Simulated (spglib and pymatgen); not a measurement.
CsHoS2: one structure

An unreduced description of a crystal follows.

```xyz
4
Lattice="4.0563 2.3419 -8.0739 0.0000 -2.3419 8.0739 -2.0281 -3.5128 0.0000" Properties=species:S:1:pos:R:3 pbc="T T T"
Cs     2.0105     0.3027    -1.3575
Ho    -0.0177    -0.8683     2.6795
S     -0.0177    -3.2101     4.1387
S      2.0105    -2.0392     1.2202
```

Task: Determine the space group and list the independent atoms.

Result: Trigonal, point group -3m, Pearson symbol hR4; the primitive cell holds 4 atoms. Sites, in one of the equivalent choices of origin:

Space group R-3m, hexagonal axes (No. 166); a = 4.056 Å, b = 4.056 Å, c = 24.222 Å, α = 90.00°, β = 90.00°, γ = 120.00°

| atom | site | symmetry | x | y | z |
|---|---|---|---|---|---|
| Cs | 3a | -3m | 0.0000 | 0.0000 | 0.0000 |
| Ho | 3b | -3m | 0.0000 | 0.0000 | 0.5000 |
| S | 6c | 3m | 0.0000 | 0.0000 | 0.2269 |

Coordinates from mp-505158 of the Materials Project (computed, not measured). (spglib and pymatgen; tolerance 0.01 Å.)
